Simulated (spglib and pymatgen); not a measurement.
# CeGa structure problem

```yaml
crystal:
  lattice:
    - [2.22960, -5.65304, 0.00000]
    - [2.22960, 5.65304, 0.00000]
    - [0.00000, 0.00000, 4.17855]
  atoms:
    - { symbol: Ce, position: [0.85659, 0.14341, 0.75000] }
    - { symbol: Ce, position: [0.14341, 0.85659, 0.25000] }
    - { symbol: Ga, position: [0.56738, 0.43262, 0.75000] }
    - { symbol: Ga, position: [0.43262, 0.56738, 0.25000] }
```

Question: What is the symmetry of this crystal? Give space group, standard cell and sites.

Answer: Orthorhombic, point group mmm, Pearson symbol oS8; the primitive cell holds 4 atoms. Sites, in one of the equivalent choices of origin:

Space group Cmcm (No. 63); a = 4.459 Å, b = 11.306 Å, c = 4.179 Å, α = β = γ = 90.00°

```
atom  site  symmetry       x       y       z
----  ----  --------  ------  ------  ------
Ce      4c       m2m  0.0000  0.1434  0.2500
Ga      4c       m2m  0.0000  0.4326  0.2500
```

Structure: Materials Project mp-1018276, relaxed with DFT. (spglib and pymatgen; tolerance 0.01 Å.)
